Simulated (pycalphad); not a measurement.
# Phase fractions of Sn-70.8Zr (at.%)

Source of the numbers: pycalphad with the COST 507 light-alloy database (1999); pressure 1 atm. The database dates from 1999; later assessments differ in places, in temperatures and in the compounds included. Phase fractions are per mole of atoms. Kinetics are ignored, which matters at the lower temperatures.

```tsv
T (°C)	LIQUID	SN3ZR5	BCC_A2	SNZR4
1727	0.519	0.481	-	-
1652	0.446	0.554	-	-
1577	-	0.627	0.373	-
1502	-	0.647	0.353	-
1427	-	[?]	[?]	-
1352	-	0.682	0.318	-
1277	-	0.526	-	0.474
1202	-	0.526	-	0.474
1127	-	0.526	-	0.474
1052	-	0.526	-	0.474
977	-	0.526	-	0.474
902	-	0.526	-	0.474
827	-	0.526	-	0.474
752	-	0.526	-	0.474
677	-	0.526	-	0.474
602	-	0.526	-	0.474
527	-	0.526	-	0.474
452	-	0.526	-	0.474
377	-	0.526	-	0.474
302	-	0.526	-	0.474
227	-	0.526	-	0.474
```

Complete the blanks.


- 1427, SN3ZR5: 0.665
- 1427, BCC_A2: 0.335

Database names, with the compositions (at.%) that they take in these runs: SN3ZR5: Zr 62 Sn 38; SNZR4: Zr 80 Sn 20. BCC_A2 is bcc.
